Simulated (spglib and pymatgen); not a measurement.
Space group I4/mmm (No. 139); a = b = 6.510 Å, c = 9.056 Å, α = β = γ = 90.00°

```csv
atom,site,symmetry,x,y,z
Rb,4d,-4m2,0.0000,0.5000,0.2500
Rb,2b,4/mmm,0.0000,0.0000,0.5000
Ti,2a,4/mmm,0.0000,0.0000,0.0000
F,8h,m.2m,0.2172,0.2172,0.0000
F,4e,4mm,0.0000,0.0000,0.2127
```

In the conventional cell, repeated periodically, the F atom at (0.0000, 0.0000, 0.2127) of the first cell is removed; no atom relaxes.

Problem. Which space group has the crystal after this change?

Solution. Tetragonal, point group 4mm (order 8, from 16), Pearson symbol tP19. Sites in one of the equivalent settings:

Space group P4mm (No. 99); a = b = 6.510 Å, c = 9.056 Å, α = β = γ = 90.00°

| atom | site | symmetry | x | y | z |
|---|---|---|---|---|---|
| Rb | 2c | 2mm. | 0.0000 | 0.5000 | 0.2500 |
| Rb | 1a | 4mm | 0.0000 | 0.0000 | 0.5000 |
| Ti | 1a | 4mm | 0.0000 | 0.0000 | 0.0000 |
| F | 4d | ..m | 0.2828 | 0.2828 | 0.5000 |
| F | 4d | ..m | 0.2172 | 0.2172 | 0.0000 |
| F | 1a | 4mm | 0.0000 | 0.0000 | 0.7873 |
| Rb | 2c | 2mm. | 0.0000 | 0.5000 | 0.7500 |
| Rb | 1b | 4mm | 0.5000 | 0.5000 | 0.0000 |
| Ti | 1b | 4mm | 0.5000 | 0.5000 | 0.5000 |
| F | 1b | 4mm | 0.5000 | 0.5000 | 0.2873 |
| F | 1b | 4mm | 0.5000 | 0.5000 | 0.7127 |

The structure is the DFT-relaxed one (GGA, GGA+U or r2SCAN) of Materials Project entry mp-1113820. (spglib and pymatgen; tolerance 0.01 Å.)
